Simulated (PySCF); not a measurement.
Gas-phase reaction: 2 SbH₃ + 6 CH + 3 H₂ ⇌ 2 Sb(CH₃)₃

Method: PySCF energies (xtb for GFN2) plus ideal-gas RRHO corrections (1 bar). † marks an energy on the PBE0/def2-TZVP geometry and frequencies; other levels use their own. Open shells (unrestricted): CH (multiplicity 2); the rest are closed-shell singlets. GFN2 has no spin-polarisation term. Spin-orbit splitting is ignored; it lowers the true energy and changes the entropy of CH. Sb: scalar-relativistic def2 core potential, no spin-orbit coupling. Warning, spin contamination: CH (PBE/def2-SVP, PBE/def2-TZVP†, PBE0/def2-SVP†, PBE0/def2-TZVP, r2SCAN/def2-TZVP†, LDA/def2-TZVP†, ωB97M-V/def2-TZVP†, ωB97X-V/def2-TZVP†).

```json
[
 {"level": "GFN2-xTB", "ΔH°(298 K), kJ": "(withheld)"},
 {"level": "PBE/def2-SVP", "ΔH°(298 K), kJ": "-3991"},
 {"level": "PBE/def2-TZVP†", "ΔH°(298 K), kJ": "(withheld)"},
 {"level": "PBE0/def2-SVP†", "ΔH°(298 K), kJ": "(withheld)"},
 {"level": "PBE0/def2-TZVP", "ΔH°(298 K), kJ": "-3896"},
 {"level": "r2SCAN/def2-TZVP†", "ΔH°(298 K), kJ": "-3849"},
 {"level": "LDA/def2-TZVP†", "ΔH°(298 K), kJ": "(withheld)"},
 {"level": "ωB97M-V/def2-TZVP†", "ΔH°(298 K), kJ": "-3804"},
 {"level": "ωB97X-V/def2-TZVP†", "ΔH°(298 K), kJ": "-3814"}
]
```

Task: What belongs in the gaps?

Result: 
- GFN2-xTB, ΔH°(298 K), kJ: -4314
- PBE/def2-TZVP†, ΔH°(298 K), kJ: -3925
- PBE0/def2-SVP†, ΔH°(298 K), kJ: -3955
- LDA/def2-TZVP†, ΔH°(298 K), kJ: -4477
